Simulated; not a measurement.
Worked example: self-consistent single point of Br (Cm, 4 atoms in the cell) in the unnamed code.

Level of theory: PBE (plane waves, PAW; the unnamed code).

```xyz
4
Lattice="2.2333 -3.3250 0.0000 2.2333 3.3250 0.0000 0.0000 0.0000 8.6938" Properties=species:S:1:pos:R:3 pbc="T T T"
Br     3.8457     0.0000     7.7788
Br     2.8541     0.0000     3.3819
Br     1.6124     0.0000     5.3119
Br     0.6209     0.0000     0.9650
```

Reference input (self-consistent single point, DFT, PBE, plane waves, default PAW files): basis.ecutwfc = 30.9 Ry; kpoints.mp_grid.grid = 7 7 3; hamiltonian.xc = pbe; hamiltonian.pseudopotentials = {kind: paw} (the program's default PAW files); scf.occupations.method = fermi_dirac; scf.occupations.width = 0.0015 Ry. This run's input differs from it in these lines:

Input for the unnamed code:
```diff
@@ -14,3 +14,3 @@
   mp_grid:
-    grid: [7, 7, 3]
+    grid: [12, 12, 5]
 hamiltonian:
```

The program printed (abridged):

```
SCF iter   1: F=—  HF=-11132.471838 eV  |F-HF|=—  |Δ(HF+E_count)|=         —  Δρ=1.27e-3  dr2=1.39e-3  ethr=1.77e-3  ⟨swp⟩=7.1  Hψ=22095  notcnv=0
all-band conjugate gradients solve this SCF's bands
preconditioner: auto → Resta (q_TF=auto, 2.115 Å⁻¹)
SCF iter   2: F=—  HF=-11132.473491 eV  |F-HF|=—  |Δ(HF+E_count)|=   1.65e-3  Δρ=6.66e-4  dr2=3.76e-4  ethr=4.98e-6  ⟨swp⟩=3.1  Hψ=9640  notcnv=0
SCF iter   3: F=—  HF=-11132.473857 eV  |F-HF|=—  |Δ(HF+E_count)|=   3.66e-4  Δρ=1.28e-4  dr2=2.08e-5  ethr=1.34e-6  ⟨swp⟩=2.1  Hψ=5687  notcnv=0
SCF iter   4: F=—  HF=-11132.473889 eV  |F-HF|=—  |Δ(HF+E_count)|=   3.15e-5  Δρ=4.37e-5  dr2=2.92e-6  ethr=7.42e-8  ⟨swp⟩=2.9  Hψ=6820  notcnv=0
SCF iter   5: F=—  HF=-11132.473891 eV  |F-HF|=—  |Δ(HF+E_count)|=   2.10e-6  Δρ=8.99e-6  dr2=1.19e-7  ethr=1.04e-8  ⟨swp⟩=2.2  Hψ=5766  notcnv=0
SCF iter   6: F=-11132.473891 eV  HF=-11132.473891 eV  |F-HF|=2.12e-9  |Δ(HF+E_count)|=   1.38e-7  Δρ=1.99e-6  dr2=5.72e-9  ethr=3.57e-10  ⟨swp⟩=6.6  Hψ=18655  notcnv=0
SCF 1 converged in 6 iterations: F = -11132.473891 eV  dr2 = 5.72e-9
Free energy (F): -11132.473891 eV
Internal energy: -11132.473891 eV  (E = F + TS)
E sigma→0 (E₀):  -11132.473891 eV
Fermi energy:    2.990602 eV
--- Forces (eV/Å), atoms counted from 1 ---
  atom   1  Br    -0.69813266     0.00000000    -1.29638932
  atom   2  Br     0.37562228     0.00000000    -0.70409266
  atom   3  Br    -0.37444374    -0.00000000     0.72874358
  atom   4  Br     0.69696027    -0.00000000     1.27173898
--- Stress (GPa, compression-positive) ---
        2.325277       0.000000       0.863207
        0.000000       1.658191      -0.000000
        0.863207      -0.000000       4.455245
  P = ⅓ Tr σ = 2.8129 GPa (28.129 kbar)
  The stress holds the Pulay correction. Without it, at fixed plane waves, as pw.x and ABINIT print it: P = 2.8018 GPa
```

The run converged in 6 iterations. Against the reference run the free energy is nearly the same (within 1 meV/atom), the pressure stays at 2.81 GPa, the largest force moves little (1.473 to 1.472 eV/Å) and the gap on the mesh goes from 1.887 to 1.848 eV.

The starting cell has typed, rounded lattice constants, without a prior relaxation at this level. Its lattice was rescaled by up to half a per cent. One atom was moved a little off its site on purpose. Forces in this geometry exceed 1 eV/Å. The unnamed code's pressure includes its estimate of the finite-basis (Pulay) stress.
